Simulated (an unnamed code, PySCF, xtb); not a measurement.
Reaction (SMILES): C[Si](C)(O)O[SiH3] + O (H2O) + 3 [SiH4] (SiH4) -> 2 C[SiH3] + 3 O[SiH3] [hydroxysilane]
Each molecule is optimised on its own at B3LYP-D3(BJ)/def2-TZVP (unnamed code), one conformer each, not searched for the lowest.

Quantity: bond separation energy (enthalpy at 298 K, with B3LYP-D3(BJ) rigid-rotor harmonic-oscillator terms from PySCF), in eV. Valence correlation only, unless marked. Spin-orbit coupling is left out. No relativistic terms. CBS marks a two-point X^-3 extrapolation of the correlation energy; Hartree-Fock from the larger set. The bracket is a focal-point correction in the basis named.

| level | program | bond separation energy (eV) |
|---|---|---|
| GFN1-xTB | xtb | [?] |
| BLYP/def2-TZVPD | unnamed code | [?] |
| revPBE-D4/def2-TZVPD | unnamed code + dftd4 | 0.86 |
| revPBE/def2-TZVPD | unnamed code | 0.64 |
| r2SCAN-D3(BJ)/def2-TZVPD | unnamed code + dftd3 | [?] |
| PBE0-D3(BJ)/def2-TZVPD | unnamed code + dftd3 | 0.81 |
| PBE0-D4/def2-TZVP | unnamed code + dftd4 | 0.81 |
| BHLYP-D4/def2-TZVPD | unnamed code + dftd4 | 0.88 |
| BHLYP/def2-TZVPD | unnamed code | 0.72 |
| HSE06-D3(BJ)/def2-TZVPD | unnamed code + dftd3 | 0.81 |
| HSE06-D4/def2-TZVPD | unnamed code + dftd4 | 0.83 |
| LC-wPBE/def2-TZVPD | unnamed code | [?] |
| B2GP-PLYP-D4/def2-TZVPD | unnamed code + dftd4 | 0.82 |
| PBE-QIDH/def2-TZVPD | unnamed code | 0.79 |
| SCS-MP2/cc-pwCVTZ | unnamed code | 0.73 |
| RI-MP2/CBS(cc-pV(T+d)Z,cc-pV(Q+d)Z)+[CCSD(T)-MP2]/cc-pV(T+d)Z | unnamed code | 0.80 |

### Question
Some entries are withheld; supply them.

### Answer

- GFN1-xTB, bond separation energy (eV): -1.05
- BLYP/def2-TZVPD, bond separation energy (eV): 0.65
- r2SCAN-D3(BJ)/def2-TZVPD, bond separation energy (eV): 0.84
- LC-wPBE/def2-TZVPD, bond separation energy (eV): 0.74
